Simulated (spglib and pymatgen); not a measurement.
Space group Pm-3 (No. 200); a = b = c = 4.775 Å, α = β = γ = 90.00°

```csv
atom,site,symmetry,x,y,z
Al,1b,m-3.,0.5000,0.5000,0.5000
V,6f,mm2..,0.0000,0.5000,0.2522
Ga,1a,m-3.,0.0000,0.0000,0.0000
```

Question: Expand the sites to the full conventional cell.

Answer: 8 atoms, in fractional coordinates:

```csv
atom,x,y,z
Al,0.5000,0.5000,0.5000
V,0.0000,0.5000,0.2522
V,0.0000,0.5000,0.7478
V,0.2522,0.0000,0.5000
V,0.5000,0.2522,0.0000
V,0.5000,0.7478,0.0000
V,0.7478,0.0000,0.5000
Ga,0.0000,0.0000,0.0000
```

Structure: Materials Project mp-1228807, relaxed with DFT. Analysis: spglib and pymatgen, 0.01 Å.
